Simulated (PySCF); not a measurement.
Gas-phase reaction: SnCl2 + 2 F = SnF2 + Cl2

Energies from PySCF (xtb for GFN2), thermal terms from the rigid-rotor harmonic-oscillator model, ideal gas at 1 bar. † marks an energy on the PBE0/def2-TZVP geometry and frequencies; other levels use their own. MP2 and CCSD(T) freeze the core. Open shells (unrestricted): F (multiplicity 2, electronic degeneracy 6); the rest are closed-shell singlets. GFN2 has no spin-polarisation term. Spin-orbit splitting is ignored; it lowers the true energy and changes the entropy of F. Sn: scalar-relativistic def2 core potential, no spin-orbit coupling. MP2 isn't extrapolated to the basis-set limit; its ΔH°(298 K) is -425.1 kJ in def2-SVP and -485.9 kJ in def2-TZVPP. CCSD(T) isn't extrapolated to the basis-set limit; its ΔH°(298 K) is -385.3 kJ in def2-SVP and -444.3 kJ in def2-TZVPP. The harmonic model lacks anharmonicity and excited electronic states, which grow with temperature; levels with a mode under 35 cm⁻¹ are left out. Soft modes under 120 cm⁻¹ make the harmonic entropy rough for SnCl2.

```tsv
level	ΔE electronic, kJ	ΔH°(298 K), kJ	ΔS°(298 K), J/K	ΔG°(1000 K), kJ
CCSD(T)/def2-TZVPP†	-447	-444	-122	-318
GFN2-xTB	-490	-490	-113	-373
M06-2X/def2-TZVP†	-469	-467	-122	-340
MP2/def2-TZVPP†	-488	-486	-122	-359
PBE/def2-SVP	-483	-481	-121	-355
PBE0/def2-QZVP†	-460	-458	-122	-331
ωB97X-V/def2-TZVP†	-471	-469	-122	-342
```
ΔH° is lowest at GFN2-xTB and highest at CCSD(T)/def2-TZVPP†. No reference value is set beside these.
